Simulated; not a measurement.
# Stack of Zr2NO2 MXene under honeycomb BP, upper layer turned by 180° in a perpendicular field, part 2 of 4

Wanted: the out-of-plane response of the stack of Zr2NO2 MXene under honeycomb BP, upper layer turned by 180°. A positive field points along +c.

Plane-wave DFT, PBE-D3(BJ), built-in PAW.

So far. Step 2 (Relaxation): The lattice constant a goes from 3.214 to 3.228 Å.

## Step 3: Single point, field 0, start network

A sawtooth potential applies the field, turning back in the middle of the vacuum. With the dipole correction the typed value is the field outside the slab. The induced dipole is small, so the SCF threshold is tight.

The cell differs from the one that the last finished run ended in (c 47.175 → 26.003 Å).

input.yaml

```yaml
crystal:
  lattice:
    - [3.2279917079, 0.0, 0.0]
    - [-1.613995854, 2.7955228223, 0.0]
    - [0.0, 0.0, 26.0029763611]
  atoms:
    - { symbol: O, position: [0.3333333333, 0.6666666667, 0.3461142246] }
    - { symbol: Zr, position: [0.6666666667, 0.3333333333, 0.3840868967] }
    - { symbol: "N", position: [0.0, 0.0, 0.4361184402] }
    - { symbol: Zr, position: [0.3333333333, 0.6666666667, 0.488138038] }
    - { symbol: O, position: [0.6666666667, 0.3333333333, 0.5260214572] }
    - { symbol: P, position: [0.6666666667, 0.3333333333, 0.6538857754] }
    - { symbol: B, position: [0.0, 0.0, 0.6538531289] }
kpoints:
  mp_grid: { grid: [18, 18, 1] }
  band_path:
    path: [[0, 0, 0], [0.5, 0, 0], [0.33333333, 0.33333333, 0], [0, 0, 0]]
    npoints: 16
hamiltonian:
  xc: pbe
  dispersion: d3bj
scf:
  occupations: { method: fermi_dirac, width: 0.02585 }
  convergence: { dr2_threshold: 1.0e-10 }
efield:
  axis: 3
  dipole_correction: true
  ramp_position: 0.97
  ramp_width: 0.06
  amplitude: 0
output:
  dos: { projected: true, e_range: [-6, 5] }
  bader: true
  write_potential: true
  write_density: true
  volumetric_format: npy
  elf: true
```

The run is started by

```sh
dft run input.yaml --threads 4 --pin off --max-ram 6144MiB --backend cpu --events-out ev --progress --plain --runs-dir out
```

Numbers of over 12 decimals in the logs are rounded to 6 here.

Output:

```text
[...]
Crystal: 7 atoms, lattice volume = 234.649 Å³
Basis set: ecut = 420 eV, 4671 PW (Γ)
Bands: 32, of which v1, the nominal top of the filled ones, is band 25 counted from 1 (24 counted from 0)
Symmetry: 6 space group operations
[...]
k-points: 37 of 324 (time reversal used)
[...]
SCF iter   1: F=—  HF=-10807.455633 eV  |F-HF|=—  |Δ(HF+E_count)|=         —  Δρ=2.95e-3  dr2=5.91e-2  ethr=1.77e-3  p=-0.008 e·Å  D=-5.84e-3 V/Å  ΔV_dip=0.15 eV  dr2_dipole=1.46e-2  V_vac-E_F(+/−)=5.16/5.01 eV  ⟨swp⟩=9.5  Hψ=6325  notcnv=0  defer=6
efield: sawtooth ramp at fractional position 0.9700 (set: `efield.ramp_position`, or a place that a band, a saddle search or an elastic batch's reference lends), width 0.0600; the density the first Hamiltonian is built on has a dipole p = -0.008 e·Å; the dipole correction subtracts the counter field D = -5.84e-3 V/Å, which shifts the + side's vacuum level by +0.15 eV against the − side's; the planar-averaged density in the ramp window peaks in size at 3.5e-5 e/Å³
[...]
SCF iter   2: F=—  HF=-10807.454342 eV  |F-HF|=—  |Δ(HF+E_count)|=   1.29e-3  Δρ=2.49e-3  dr2=1.94e-2  ethr=1.21e-4  p=0.001 e·Å  D=6.27e-4 V/Å  ΔV_dip=-0.02 eV  dr2_dipole=2.65e-5  V_vac-E_F(+/−)=4.75/4.77 eV  ⟨swp⟩=3.6  Hψ=2657  notcnv=0  defer=56
[...]
SCF iter  12: F=-10807.449540 eV  HF=-10807.449540 eV  |F-HF|=1.27e-11  |Δ(HF+E_count)|=  3.06e-10  Δρ=1.34e-7  dr2=4.71e-11  ethr=1.00e-12  p=-0.004 e·Å  D=-3.26e-3 V/Å  ΔV_dip=0.08 eV  dr2_dipole=1.59e-12  V_vac-E_F(+/−)=4.89/4.80 eV  ⟨swp⟩=11.5  Hψ=3862  notcnv=0
SCF 1 converged in 12 iterations: F = -10807.449540 eV  dr2 = 4.71e-11
[...]
NSCF: frozen V_eff on 49 k-points
efield: sawtooth ramp at fractional position 0.9700 (kept from the solve that this one continues, or follows in the run), width 0.0600; the density the first Hamiltonian is built on has a dipole p = -0.004 e·Å; the dipole correction subtracts the counter field D = -3.26e-3 V/Å, which shifts the + side's vacuum level by +0.08 eV against the − side's; the planar-averaged density in the ramp window peaks in size at 5.3e-7 e/Å³
[...]
SCF converged after 12 iterations
Free energy (F): -10807.449540 eV
[...]
Internal energy: -10807.444975 eV  (E = F + TS)
E sigma→0 (E₀):  -10807.447258 eV
Entropy (-TS):   -0.004565 eV (-0.652 meV/atom)
Fermi energy:    1.610241 eV
Dipole field:    D = -0.003259 V/Å  (p = -0.004226 e·Å, saw-weighted, corrected)
Work function:   Φ+ = 4.8869 eV   Φ− = 4.8021 eV
Levels:          The Fermi level and band energies are counted from a zero that moves with the ramp; work functions are not
[...]
--- Band table (eV; the first three rows and the last of 37) ---
  k-point 0: bands = [... 21 lower, -1.4671, -0.3453, -0.3453, 2.1029, 2.1029, 2.4056, 3.6993, 3.6993, ... 3 higher]
  k-point 1: bands = [... 21 lower, -1.5391, -0.5941, -0.4385, 2.0901, 2.2059, 2.3849, 3.7161, 3.7734, ... 3 higher]
  k-point 2: bands = [... 21 lower, -1.6475, -1.2483, -0.6844, 1.8909, 2.4713, 2.5200, 3.7870, 3.9211, ... 3 higher]
  k-point 36: bands = [... 21 lower, -2.5603, -2.5365, 1.3610, 2.2102, 2.5210, 3.1349, 3.1621, 4.1881, ... 3 higher]
--- Bader charges: 7 sites ---
  site symbol  charge [e]  shift [e]
     0      O     -1.2763     0.0003
     1     Zr      2.2177     0.0002
     2      N     -1.8819     0.0010
     3     Zr      2.2150     0.0002
     4      O     -1.2838     0.0003
     5      P     -0.6893     0.0094
     6      B      0.6986     0.0094
  estimated error of the sums over rays = 6.5e-4 e
```

The job ended after 25 s (4 threads of Intel Xeon Platinum 8488C (Sapphire Rapids), shared host; peak memory 0.78 GiB).

This step gave:

```yaml
energy_at_zero_smearing: -10807.4473 eV
work_function_upper_face: 4.887 eV
work_function_lower_face: 4.802 eV
dipole_along_the_normal: -0.004226 e·Å
step_between_the_vacuum_levels: 0.08479 eV
```

Running mean over a fixed 2.7 Å (it still follows the layers) of the planar mean; the ramp of the sawtooth is left out. Table of electron's electrostatic potential energy less the Fermi level by z:

| z (Å) | electron's electrostatic potential energy less the Fermi level (eV) |
| --- | --- |
| 3.5 | 4.80 |
| 4.0 | 4.80 |
| 4.5 | 4.80 |
| 5.0 | 4.80 |
| 5.5 | 4.80 |
| 6.0 | 4.79 |
| 6.5 | 4.76 |
| 7.0 | 4.52 |
| 7.5 | 3.19 |
| 8.0 | 0.448 |
| 8.5 | -3.40 |
| 9.0 | -7.56 |
| 9.5 | -10.2 |
| 10.0 | -12.0 |
| 10.5 | -12.2 |
| 11.0 | -11.8 |
| 11.5 | -11.8 |
| 12.0 | -12.0 |
| 12.5 | -12.3 |
| 13.0 | -11.0 |
| 13.5 | -8.75 |
| 14.0 | -5.07 |
| 14.5 | -1.16 |
| 15.0 | 1.02 |
| 15.5 | -0.396 |
| 16.0 | -4.18 |
| 16.5 | -6.11 |
| 17.0 | -6.46 |
| 17.5 | -6.07 |
| 18.0 | -4.05 |
| 18.5 | 0.220 |
| 19.0 | 3.55 |
| 19.5 | 4.58 |
| 20.0 | 4.82 |
| 20.5 | 4.87 |
| 21.0 | 4.88 |
| 21.5 | 4.89 |
| 22.0 | 4.89 |
| 22.5 | 4.89 |

The density of states has structure finer than the step of the table below, so its rows give means over 0.2 eV, whole bins alone (the curve runs from -6 to 1.99 eV). Peaks (eV: height): -5.70: 16.3, -5.37: 17.4, -5.04: 7.35, -4.65: 11.2, -4.54: 9.27, -4.13: 11.2, -3.68: 13.3.

Density of states against energy, zero at the Fermi level; means over each step:

| energy (eV) | density of states (states/eV a cell) |
| --- | --- |
| -5.8 | 6.53 |
| -5.6 | 10.1 |
| -5.4 | 9.29 |
| -5.2 | 5.29 |
| -5.0 | 4.44 |
| -4.8 | 2.57 |
| -4.6 | 7.48 |
| -4.4 | 5.45 |
| -4.2 | 6.22 |
| -4.0 | 4.53 |
| -3.8 | 7.53 |
| -3.6 | 5.61 |
| -3.4 | 2.28 |
| -3.2 | 2.54 |
| -3.0 | 1.44 |
| -2.8 | 1.02 |
| -2.6 | 0.949 |
| -2.4 | 0.906 |
| -2.2 | 0.913 |
| -2.0 | 0.741 |
| -1.8 | 0.605 |
| -1.6 | 0.684 |
| -1.4 | 1.02 |
| -1.2 | 0.667 |
| -1.0 | 0.505 |
| -0.8 | 0.344 |
| -0.6 | 1.21 |
| -0.4 | 1.71 |
| -0.2 | 1.71 |
| 0.0 | 2.17 |
| 0.2 | 1.65 |
| 0.4 | 1.29 |
| 0.6 | 1.11 |
| 0.8 | 1.73 |
| 1.0 | 1.71 |
| 1.2 | 3.14 |
| 1.4 | 2.54 |
| 1.6 | 2.40 |
| 1.8 | 4.23 |

Projected DOS per atom over height of the atomic layer and energy from the Fermi level. Layers: O Zr N Zr O BP from below.

Values in states/eV, 22 rows by 6 columns, each cell a mean:
```
0.13 1.33 0.26 1.32 0.14 0.26
0.08 0.69 0.20 0.73 0.08 0.30
0.11 0.58 0.16 0.60 0.11 0.34
0.07 0.50 0.07 0.50 0.07 0.08
0.08 0.47 0.07 0.48 0.08 0.00
0.17 0.77 0.12 0.78 0.17 0.00
0.20 0.53 0.06 0.54 0.21 0.07
0.05 0.10 0.01 0.10 0.05 0.16
0.00 0.00 0.00 0.01 0.00 0.27
0.00 0.00 0.00 0.01 0.01 0.41
0.00 0.00 0.00 0.01 0.01 0.30
0.00 0.00 0.00 0.01 0.01 0.43
0.00 0.00 0.00 0.01 0.02 0.45
0.03 0.01 0.06 0.01 0.07 0.53
0.34 0.05 0.65 0.05 0.38 0.43
1.26 0.22 1.93 0.23 1.13 0.66
1.13 0.27 1.32 0.25 0.95 0.66
1.98 0.46 1.02 0.38 1.53 0.51
1.38 0.25 0.23 0.30 1.83 0.34
1.28 0.45 0.48 0.42 1.27 0.39
2.03 1.27 1.81 1.17 1.86 0.24
1.70 1.03 1.11 1.05 1.81 0.32
```
Columns: height of the atomic layer (Å) from 9 to 17.0 (not evenly spaced); rows upwards: energy from the Fermi level (eV) from -5.96 to 1.96.

Electronic bands along the path, in eV, zero at the Fermi level:

| point | band 21 | band 22 | band 23 | band 24 | band 25 | band 26 | band 27 | band 28 |
| --- | --- | --- | --- | --- | --- | --- | --- | --- |
| Γ | -3.08 | -3.08 | -1.96 | -1.96 | 0.49 | 0.49 | 0.80 | 2.09 |
| halfway | -3.77 | -3.50 | -3.22 | -3.13 | -0.30 | 1.53 | 1.72 | 2.42 |
| M | -3.92 | -3.71 | -3.67 | -1.32 | -0.62 | 1.17 | 1.80 | 2.51 |
| halfway | -4.51 | -4.24 | -3.69 | -0.97 | 0.05 | 1.09 | 1.92 | 2.18 |
| K | -4.60 | -4.17 | -4.15 | -0.25 | 0.60 | 0.91 | 1.52 | 1.55 |
| halfway | -4.23 | -4.06 | -3.50 | -2.94 | 0.12 | 0.92 | 2.18 | 2.52 |
| Γ | -3.08 | -3.08 | -1.96 | -1.96 | 0.49 | 0.49 | 0.80 | 2.09 |

Electrostatic potential energy in the ca plane at fractional y = 0.333, with atoms of Zr and O and P within 0.2 Å of it. With pseudopotentials it is smooth inside the atoms' cores, unlike the true potential.

Ten even steps from '0' (-59 eV) to '9' (6 eV), each cell a mean:
```
99999864468898888889999998657899999999999999
99998620026899987336999985102799999999999999
99998610005899995114999983001699999999999999
99998720026899887447999985103799999999999999
99999865468898888889999998667899999999999999
99999988888988767899999999889999999999999999
99999998899888666899999999889999999999999999
99999988888988777899999999888999999999999999
```
Columns run along c (16.0 Å, from fractional 0.28 to 0.90 of the cell; values clipped at the 3rd and 97th percentile), rows up along a (3.2 Å). Atoms in or near the plane, at fractional coordinates: Zr at (0.38, 0.67), O at (0.53, 0.67), P at (0.65, 0.67).

ELF in the ca plane at fractional y = 0.333, with atoms of Zr and O and P within 0.2 Å of it. It is the smooth field of the valence electrons, not physical close to the nuclei.

Ten even steps from '0' (0.00) to '9' (0.83), each cell a mean:
```
00000000000000000011125773233112589740158999
00000000000000000000159788312126989961179733
00000000000000000000178359411137957971179500
00000000000000000000158888212125889960179843
00000000000000000012224663243112478730158999
00000000000000000135653112564223222200035788
00000000000000000146775214775245200000024566
00000000000000000135642112564222123210036788
```
Columns run along c (16.0 Å, from fractional 0.06 to 0.67 of the cell), rows up along a (3.2 Å). Atoms in or near the plane, at fractional coordinates: Zr at (0.38, 0.67), O at (0.53, 0.67), P at (0.65, 0.67).

Valence density in the ca plane at fractional y = 0.333, with atoms of Zr and O and P within 0.2 Å of it. It is the smooth field of the valence electrons, not physical close to the nuclei.

Ten steps, logarithmic in the rise over the least value, from '0' (0.0 e/Å³) to '9' (6.3 e/Å³), each cell a mean:
```
00000000000000000001246765333334565421123455
00000000000000000001258887422234798631124544
00000000000000000001368888522235899741124432
00000000000000000001258887422234788631124544
00000000000000000001245664333334455310123455
00000000000000000012343333444444432100012344
00000000000000000012443323444455421100012344
00000000000000000012343333444444432110012344
```
Columns run along c (16.0 Å, from fractional 0.06 to 0.67 of the cell), rows up along a (3.2 Å). Atoms in or near the plane, at fractional coordinates: Zr at (0.38, 0.67), O at (0.53, 0.67), P at (0.65, 0.67).

The work function of the upper face is 4.89 eV.

## Step 4: Single point, field 0.1 V/Å

Changes to input.yaml since step 3:

```diff
@@ -27,8 +27,6 @@
   dipole_correction: true
-  ramp_position: 0.97
-  ramp_width: 0.06
-  amplitude: 0
+  ramp_position: 0.9527
+  ramp_width: 0.1064
+  amplitude: 0.1
 output:
-  dos: { projected: true, e_range: [-6, 5] }
-  bader: true
   write_potential: true
@@ -36,2 +34 @@
   volumetric_format: npy
-  elf: true
```

Output:

```text
[...]
Crystal: 7 atoms, lattice volume = 234.649 Å³
Basis set: ecut = 420 eV, 4671 PW (Γ)
Bands: 32, of which v1, the nominal top of the filled ones, is band 25 counted from 1 (24 counted from 0)
Symmetry: 6 space group operations
[...]
k-points: 37 of 324 (time reversal used)
[...]
k-point 0: bands = [... 21 lower, -1.5072, -0.2558, -0.2558, 2.0631, 2.0631, 2.3656, 3.6593, 3.6593, ... 3 higher]
  k-point 1: bands = [... 21 lower, -1.5792, -0.5046, -0.3490, 2.0502, 2.1660, 2.3450, 3.6762, 3.7334, ... 3 higher]
  k-point 2: bands = [... 21 lower, -1.6756, -1.1589, -0.5949, 1.8509, 2.4314, 2.4800, 3.7471, 3.8810, ... 3 higher]
  k-point 36: bands = [... 21 lower, -2.5989, -2.5822, 1.4503, 2.3004, 2.4813, 3.1000, 3.1175, 4.1480, ... 3 higher]
[key lines of the parts left out:]
SCF converged after 15 iterations
Free energy (F): -10807.451241 eV
Fermi energy:    1.570611 eV
Dipole field:    D = 0.029587 V/Å  (p = 0.038367 e·Å, saw-weighted, corrected)
```

Run time: 11 s. Hardware: 4 threads; peak memory 0.74 GiB.

The dipole is 0.0384 e·Å, 0.0426 e·Å from its value without field.

## Step 5: Atoms held, field -0.1 V/Å

Changes to input.yaml since step 4:

```diff
@@ -29,3 +29,3 @@
   ramp_width: 0.1064
-  amplitude: 0.1
+  amplitude: -0.1
 output:
```

Output:

```text
[...]
Crystal: 7 atoms, lattice volume = 234.649 Å³
Basis set: ecut = 420 eV, 4671 PW (Γ)
Bands: 32, of which v1, the nominal top of the filled ones, is band 25 counted from 1 (24 counted from 0)
Symmetry: 6 space group operations
[...]
k-points: 37 of 324 (time reversal used)
[...]
k-point 0: bands = [... 21 lower, -1.4254, -0.4407, -0.4407, 2.1444, 2.1444, 2.4471, 3.7409, 3.7409, ... 3 higher]
  k-point 1: bands = [... 21 lower, -1.4974, -0.6894, -0.5339, 2.1315, 2.2473, 2.4265, 3.7578, 3.8151, ... 3 higher]
  k-point 2: bands = [... 21 lower, -1.6154, -1.3433, -0.7798, 1.9323, 2.5127, 2.5616, 3.8286, 3.9627, ... 3 higher]
  k-point 36: bands = [... 21 lower, -2.5192, -2.4882, 1.2663, 2.1144, 2.5625, 3.1711, 3.2083, 4.2298, ... 3 higher]
[key lines of the parts left out:]
SCF converged after 14 iterations
Free energy (F): -10807.452076 eV
Fermi energy:    1.651484 eV
Dipole field:    D = -0.035839 V/Å  (p = -0.046474 e·Å, saw-weighted, corrected)
```

It took 11 s on 4 threads; peak memory 0.76 GiB; 41 s of CPU time.

The dipole is -0.0465 e·Å, -0.0422 e·Å from its value without field.

## Step 6: Single point, field 0.2 V/Å

Changes to input.yaml since step 5:

```diff
@@ -29,3 +29,3 @@
   ramp_width: 0.1064
-  amplitude: -0.1
+  amplitude: 0.2
 output:
```

Output:

```text
[...]
Crystal: 7 atoms, lattice volume = 234.649 Å³
Basis set: ecut = 420 eV, 4671 PW (Γ)
Bands: 32, of which v1, the nominal top of the filled ones, is band 25 counted from 1 (24 counted from 0)
Symmetry: 6 space group operations
[...]
k-points: 37 of 324 (time reversal used)
[...]
k-point 0: bands = [... 21 lower, -1.5259, -0.1954, -0.1954, 2.0451, 2.0451, 2.3472, 3.6410, 3.6410, ... 3 higher]
  k-point 1: bands = [... 21 lower, -1.5978, -0.4442, -0.2886, 2.0321, 2.1480, 2.3267, 3.6579, 3.7150, ... 3 higher]
  k-point 2: bands = [... 21 lower, -1.6852, -1.0986, -0.5345, 1.8326, 2.4134, 2.4617, 3.7289, 3.8622, ... 3 higher]
  k-point 36: bands = [... 21 lower, -2.6171, -2.6062, 1.5122, 2.3635, 2.4633, 3.0854, 3.0950, 4.1295, ... 3 higher]
[key lines of the parts left out:]
SCF converged after 15 iterations
Free energy (F): -10807.457305 eV
Fermi energy:    1.553230 eV
Dipole field:    D = 0.064437 V/Å  (p = 0.083558 e·Å, saw-weighted, corrected)
```

Elapsed: 11 s, on 4 threads; peak memory 0.72 GiB.

The dipole is 0.0836 e·Å, 0.0878 e·Å from its value without field.

## Step 7: Single point, field -0.2 V/Å

Changes to input.yaml since step 6:

```diff
@@ -29,3 +29,3 @@
   ramp_width: 0.1064
-  amplitude: 0.2
+  amplitude: -0.2
 output:
```

Output:

```text
[...]
Crystal: 7 atoms, lattice volume = 234.649 Å³
Basis set: ecut = 420 eV, 4671 PW (Γ)
Bands: 32, of which v1, the nominal top of the filled ones, is band 25 counted from 1 (24 counted from 0)
Symmetry: 6 space group operations
[...]
k-points: 37 of 324 (time reversal used)
[...]
k-point 0: bands = [... 21 lower, -1.3824, -0.5379, -0.5379, 2.1870, 2.1870, 2.4898, 3.7838, 3.7838, ... 3 higher]
  k-point 1: bands = [... 21 lower, -1.4544, -0.7866, -0.6311, 2.1742, 2.2900, 2.4692, 3.8007, 3.8580, ... 3 higher]
  k-point 2: bands = [... 21 lower, -1.5804, -1.4396, -0.8770, 1.9751, 2.5554, 2.6043, 3.8716, 4.0055, ... 3 higher]
  k-point 36: bands = [... 21 lower, -2.4759, -2.4376, 1.1698, 2.0169, 2.6052, 3.2084, 3.2558, 4.2728, ... 3 higher]
[key lines of the parts left out:]
SCF converged after 16 iterations
Free energy (F): -10807.458829 eV
Fermi energy:    1.693967 eV
Dipole field:    D = -0.068306 V/Å  (p = -0.088576 e·Å, saw-weighted, corrected)
```

Elapsed: 11 s, on 4 threads; peak memory 0.76 GiB.

The dipole is -0.0886 e·Å, -0.0844 e·Å from its value without field.

## Step 8: Single point, field 0.35 V/Å

Changes to input.yaml since step 7:

```diff
@@ -27,6 +27,8 @@
   dipole_correction: true
-  ramp_position: 0.9527
-  ramp_width: 0.1064
-  amplitude: -0.2
+  ramp_position: 0.9302
+  ramp_width: 0.1515
+  amplitude: 0.35
 output:
+  dos: { projected: true, e_range: [-6, 5] }
+  bader: true
   write_potential: true
@@ -34 +36,2 @@
   volumetric_format: npy
+  elf: true
```

Output:

```text
[...]
Crystal: 7 atoms, lattice volume = 234.649 Å³
Basis set: ecut = 420 eV, 4671 PW (Γ)
Bands: 32, of which v1, the nominal top of the filled ones, is band 25 counted from 1 (24 counted from 0)
Symmetry: 6 space group operations
[...]
k-points: 37 of 324 (time reversal used)
[...]
k-point 36: bands = [... 21 lower, -2.6196, -2.6152, 1.5680, 2.4209, 2.4643, 3.0888, 3.0889, 4.1287, ... 3 higher]
--- Bader charges: 7 sites ---
  site symbol  charge [e]  shift [e]
     0      O     -1.2866     0.0003
     1     Zr      2.2112     0.0002
     2      N     -1.8821     0.0010
     3     Zr      2.2178     0.0002
     4      O     -1.2802     0.0003
     5      P     -0.6834     0.0093
     6      B      0.7033     0.0093
  estimated error of the sums over rays = 6.4e-4 e
[key lines of the parts left out:]
SCF converged after 14 iterations
Free energy (F): -10807.475166 eV
Fermi energy:    1.555056 eV
Dipole field:    D = 0.119344 V/Å  (p = 0.154759 e·Å, saw-weighted, corrected)
```

Run time: 27 s. Hardware: 4 threads; peak memory 0.76 GiB; 1.8 min of CPU time.

The dipole is 0.155 e·Å, 0.159 e·Å from its value without field.

[end of part 2 of 4]

[Logs are printed without paths, hosts, clocks, repeated set-up lines and the standing remarks that a program may print on its own settings, such as how far it seeks lower states.]

[Hosts, paths, dates, database ids (printed as entryN), source tags and the programs' standing remarks are cut or masked in the printed files.]

[Maps of the electrostatic potential energy from the program leave out the sawtooth potential of an applied field or a dipole correction, so their vacuum need not be flat; planar profiles and work functions include it.]

[The density of states shown here was stored with 400 of the rows of the run's finer table, so its peaks can read low, often by over a quarter, or be missed, and its means over a window can be off by a tenth or more.]
